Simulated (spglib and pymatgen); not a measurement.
Space group Ima2 (No. 46); a = 23.287 Å, b = 5.589 Å, c = 5.469 Å, α = 90.00°, β = 90.00°, γ = 90.00°

```
atom  site  symmetry       x       y       z
----  ----  --------  ------  ------  ------
Sr      8c         1  0.1526  0.4809  0.4996
Nd      4a       ..2  0.0000  0.0000  0.0008
Ga      4b       m..  0.7500  0.0708  0.4675
Cu      8c         1  0.0752  0.5013  0.0016
O       4b       m..  0.7500  0.1200  0.1190
O       8c         1  0.0676  0.7504  0.2513
O       8c         1  0.0653  0.2482  0.2506
O       8c         1  0.1775  0.4532  0.0337
```

Problem. Treat the ions as point charges Sr +2, Nd +3, Ga +3, Cu +2, O -2: what are the Madelung potentials and the lattice sum per formula unit?

Solution. Ewald energy -337.60 eV per Sr2NdGaCu2O7 (-32573 kJ/mol). Potentials: Sr (8c) -19.69 V, Nd (4a) -27.76 V, Ga (4b) -34.06 V, Cu (8c) -25.76 V, O (4b) 24.54 V, O (8c at 0.068, 0.750, 0.251) 21.73 V, O (8c at 0.065, 0.248, 0.251) 21.66 V, O (8c at 0.177, 0.453, 0.034) 21.33 V (zero of potential: the cell average). This is the point-charge term alone, without repulsion, polarisation or covalency.

The structure is the DFT-relaxed one (GGA, GGA+U or r2SCAN) of Materials Project entry mp-541323. Worked out with spglib and pymatgen to 0.01 Å.
